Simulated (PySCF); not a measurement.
Gas-phase reaction: BHCl2 + HCl ⇌ BCl3 + H2

Method: PySCF energies plus ideal-gas RRHO corrections (1 bar). † marks an energy on the PBE0/def2-TZVP geometry and frequencies; other levels use their own. MP2 and CCSD(T) freeze the core. All species are closed-shell singlets. MP2 isn't extrapolated to the basis-set limit. CCSD(T) isn't extrapolated to the basis-set limit.

```tsv
level	ΔH°(298 K), kJ
BLYP/def2-TZVP†	-59
CCSD(T)/def2-TZVPP†	-58
MP2/def2-SVP†	(withheld)
PBE/def2-SVP	(withheld)
PBE0/def2-QZVP†	-58
PBE0/def2-SVP†	(withheld)
PBE0/def2-TZVP	(withheld)
LDA/def2-TZVP†	-74
```

Task: Some entries are withheld; supply them.

Result: 
- MP2/def2-SVP†, ΔH°(298 K), kJ: -76
- PBE/def2-SVP, ΔH°(298 K), kJ: -77
- PBE0/def2-SVP†, ΔH°(298 K), kJ: -71
- PBE0/def2-TZVP, ΔH°(298 K), kJ: -62
